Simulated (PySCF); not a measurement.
C₈H₈, SMILES C=c1ccc(=C)cc1. Coordinates come from a PBE-D3(BJ)/def2-SVP optimisation.

These are PBE-D3(BJ)/def2-SVP (PySCF) values and carry that method's errors.

Harmonic wavenumbers (cm⁻¹): 109, 274, 314, 369, 386, 455, 478, 612, 625, 668, 742, 772, 808, 811, 814, 845, 861, 922, 954, 956, 974, 977, 1111, 1154, 1262, 1307, 1335, 1356, 1415, 1438, 1557, 1588, 1622, 1661, 3081, 3082, 3102, 3102, 3119, 3122, 3185, 3185. Rotational constants (GHz): 5.215, 1.595, 1.222; symmetry number 4.

Question: Work out the zero-point energy and the ideal-gas rigid-rotor harmonic-oscillator thermochemistry at 298.15 K and 1 atm.

Answer: ZPE = ½ Σ hcν = ½ × 56510 cm⁻¹ = 338.00 kJ/mol. H − E(el) = 358.51 kJ/mol. Entropy in J/(mol K): translation 166.69, rotation 105.00, vibration 55.38, total 327.06. G − E(el) = 260.99 kJ/mol. Cp = 125.17 J/(mol K). Modes under 150 cm⁻¹ make the vibrational entropy uncertain.
